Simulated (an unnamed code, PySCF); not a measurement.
Some isomers of C$_{6}$H$_{11}$, charge -1, singlet:

A. CC/[C-]=C\CC
B. C/[C-]=C\C(C)C
C. [CH2-]/C=C\CCC
D. C/[C-]=C(\C)CC

Quantity: relative energy (0 K, with B3LYP-D3(BJ) harmonic zero-point energies), kJ/mol. Structures are relaxed separately at B3LYP-D3(BJ)/def2-TZVP in the unnamed code, one conformer each, not searched for the lowest. Frequencies are from the unnamed code or PySCF. Correlated levels leave the core frozen unless marked. No spin-orbit coupling. Non-relativistic. CBS marks a two-point X^-3 extrapolation of the correlation energy; Hartree-Fock from the larger set. The bracket is a focal-point correction in the basis named. Anions need diffuse functions, which plain sets lack and def2-D sets hold few of. Values are relative to the lowest entry of each level; other isomers of the formula, not listed, may lie lower.

|  | revPBE-D3(BJ)/def2-TZVPD (unnamed code + dftd3) | B3LYP/def2-TZVPD (unnamed code) | SCS-MP2/aug-cc-pVTZ (unnamed code) | RI-MP2/CBS(aug-cc-pVTZ,aug-cc-pVQZ)+[CCSD(T)-MP2]/aug-cc-pVTZ (unnamed code) |
|---|---|---|---|---|
| A | 84.0 | 84.2 | 83.1 | 80.3 |
| B | 83.0 | 85.6 | 79.6 | 77.7 |
| C | 0.0 | 0.0 | 0.0 | 0.0 |
| D | 74.9 | 77.6 | 73.5 | 70.6 |
